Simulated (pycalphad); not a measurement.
Computed with pycalphad from the COST 507 light-alloy database (1999), at 1 atm. No gas phase is included, though pure Al would boil below 3050 K. The database dates from 1999; later assessments differ in places, in temperatures and in the compounds included. Kinetics are ignored, which matters at the lower temperatures.

Q: How does the equilibrium phase assembly of W-1.366Al (wt.%) change on cooling from 3050 K to 500 K?

A: 
```csv
T (K),phases above,phases below
2047.5,bcc + liquid,bcc
1071.5,bcc,AL4W + bcc
```
Changes were sought between steps of 75 K, so a narrower field can be missed. At the top of the range, 3050 K, the alloy is not yet fully liquid: it holds bcc + liquid.

Database names, with the compositions (at.%) that they take in these runs: AL4W: Al 80 W 20.
